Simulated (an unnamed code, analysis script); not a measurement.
## MnS (Browneite): a spin model from a few spirals

Spin spirals of MnS (Browneite) were computed at several wavevectors. Derive the leading couplings by hand from a few of them, and predict one that is withheld.

Method: PBE with U = 4 eV on Mn d, PAW (library files), in the unnamed code.

## Step 1: The structure

The structure is cubic, space group F-43m (No. 216). Conventional cell: a = 5.600 Å, b = 5.600 Å, c = 5.600 Å, α = 90.00°, β = 90.00°, γ = 90.00°. Mn has 4 S at 2.42 Å nearest. Nearest to S lie 4 Mn at 2.42 Å. Farther neighbours and most contacts between anions are not listed.

Coordinates:

```cif
data_structure
_symmetry_space_group_name_H-M 'P 1'
_symmetry_Int_Tables_number 1
_cell_length_a 3.9598
_cell_length_b 3.9598
_cell_length_c 3.9598
_cell_angle_alpha 60.000
_cell_angle_beta 60.000
_cell_angle_gamma 60.000
_cell_volume 43.90
loop_
_atom_site_label
_atom_site_type_symbol
_atom_site_fract_x
_atom_site_fract_y
_atom_site_fract_z
_atom_site_occupancy
Mn1 Mn 0.00000 0.00000 0.00000 1
S2 S 0.25000 0.25000 0.25000 1
```

## Step 2: One of the runs

Input file input.yaml:

```yaml
crystal:
  lattice:
    - [0.0, 2.8, 2.8]
    - [2.8, 0.0, 2.8]
    - [2.8, 2.8, 0.0]
  atoms:
    - { symbol: Mn, position: [0.0, 0.0, 0.0], spin: 4.35, spin_axis: [1.0, 0.0, 0.0] }
    - { symbol: S, position: [0.25, 0.25, 0.25] }
kpoints:
  mp_grid: { grid: [8, 8, 8] }
hamiltonian:
  xc: pbe
  hubbard: { sites: [{ species: Mn, l: d, u_eff: 4.0 }] }
scf:
  occupations: { method: fermi_dirac, width: 0.05 }
  max_iter: 120
  convergence: { dr2_threshold: 1.0e-08 }
basis:
  ecutwfc: 420.0
magnetization:
  noncollinear: true
  spin_spiral: { q: [-0.25, 0.0, 0.25] }
checkpoint:
  read: start
```

Run with:

```sh
$ dft run input.yaml --threads 1 --pin off --max-ram 2560MiB --backend cpu --events-out ev --progress --plain --runs-dir out
```

Numbers of over 12 decimals in the logs are rounded to 6 here.

The log of the run:

```text
[...]
E_hubbard    = 0.635770  (on-site DFT+U / exact-exchange correction)
  E_vhub       = -9.265040  (the Hubbard potential's part of the band-sum identity)
  E_paw        = -1906.206122  (= ΣΔE_a)
  E_vpaw       = -311.756789  (= ΣTr[D̂ρ^β])
  E_aug_tail   = -0.000008  (compensation charges beyond the density's cutoff)
  E_ewald      = -1724.097164
  E_smearing   = -0.000000  (= −TS)
  E_closure    = 0.000000  (closes the sum)
  Σ components = -4801.240899   (vs F -4801.240899, Δ=0.00e0)
[key lines of the parts left out:]
SCF converged after 9 iterations
Magnetization: |M| = 4.5482 μB,  M = (+4.5482, -0.0000, +0.0000) μB
Free energy (F): -4801.240899 eV
Fermi energy:    7.785904 eV
```

It took 3.5 min on 1 thread of Arm Neoverse V2, shared host; peak memory 1.7 GiB.

## Step 3: The energies

All runs are this input with another q; energies count from q = 0, for the one Mn atom of the cell, with the moments at 90° to the axis. The moment in the atom's sphere stays within 3 % of 4.35 μB.

| q (reciprocal lattice) | E(q) − E(0) (meV) |
| --- | --- |
| (-0.25, -0.25, 0) | ? |
| (-0.5, -0.5, 0) | -104.43 |
| (-0.5, -0.5, 0.25) | -93.14 |
| (-0.5, -0.25, 0.25) | -105.85 |
| (-0.25, 0, 0.25) | -80.81 |

Wanted: the energy at q = (-0.25, -0.25, 0).

## Step 4: The model

With E = −Σ J_ij e_i·e_j over ordered pairs of unit vectors, a spiral of cone angle θ has e_i·e_j = cos²θ + sin²θ cos(2π q·n) for atoms a lattice vector n apart. So E(q) − E(0) = sin²θ Σ_shells J_s c_s(q), with c_s(q) = Σ_n [1 − cos(2π q·n)] over the vectors of shell s; here sin²θ = 1.

The nearest 2 shells of Mn: 12 atoms at 3.96 Å and 6 atoms at 5.60 Å.

| q | c_1 | c_2 |
| --- | --- | --- |
| (-0.25, -0.25, 0) | 8 | 4 |
| (-0.5, -0.5, 0) | 16 | 0 |
| (-0.5, -0.5, 0.25) | 14 | 6 |
| (-0.5, -0.25, 0.25) | 16 | 4 |
| (-0.25, 0, 0.25) | 12 | 8 |

## Step 5: Solving for the couplings

2 wavevectors fix 2 couplings:

- 16 J_1 + 0 J_2 = -104.43 meV, at q = (-0.5, -0.5, 0)
- 12 J_1 + 8 J_2 = -80.81 meV, at q = (-0.25, 0, 0.25)

The solution is J_1 = -6.53 meV and J_2 = -0.311 meV. The other points test it:

| q | from the model (meV) | computed (meV) |
| --- | --- | --- |
| (-0.5, -0.5, 0.25) | -93.24 | -93.14 |
| (-0.5, -0.25, 0.25) | -105.67 | -105.85 |

At the withheld point, 8 × (-6.53) + 4 × (-0.311) = -53.5 meV.

## Step 6: An ordering temperature

In mean field, classical unit spins order at k_BT = (2/3) J(q*), where J(q) = J(0) − Σ J_s c_s(q) and q* makes it largest. Here J(0) = 12 × (-6.53) + 6 × (-0.311) = -80.2 meV. On a grid of twelfths the sum Σ J_s c_s is lowest, -106 meV, at q* = (0.25, 0.5, 0.75) (or a point equivalent to it), so J(q*) = 25.49 meV. T = 2 × 25.49 / (3 × 0.08617) = 197 K.

## Step 7: Results

```yaml
predicted_at_the_withheld_point: -53.5 meV
computed_there: -54.4 meV
j_1: -6.53 meV
j_2: -0.311 meV
mean_field_temperature_by_hand: 197 K
```

In words: The model predicts -53.5 meV at the withheld point, and the run gave -54.4 meV, a miss of 0.90 % of the energy range. The points that fix the couplings were chosen among well-conditioned sets, weighing the miss at the visible test points against simple coefficients; there 2 shells miss by up to 0.18 meV, 0.17 % of the range. A least-squares fit of 3 shells to the points with a result, r.m.s. miss 0.27 meV, gives J_1 = -6.48 and J_2 = -0.329 meV and 194 K. Mean field leaves out fluctuations and runs high. No spin–orbit coupling is included.

[Logs and program files are shortened in this print: banners, set-up blocks, solver, clock and traceback lines can be left out without a mark of their own.]

[Logs are printed without paths, hosts, clocks, repeated set-up lines and the standing remarks that a program may print on its own settings, such as how far it seeks lower states.]

[Hosts, paths, dates, database ids (printed as entryN), source tags and the programs' standing remarks are cut or masked in the printed files.]
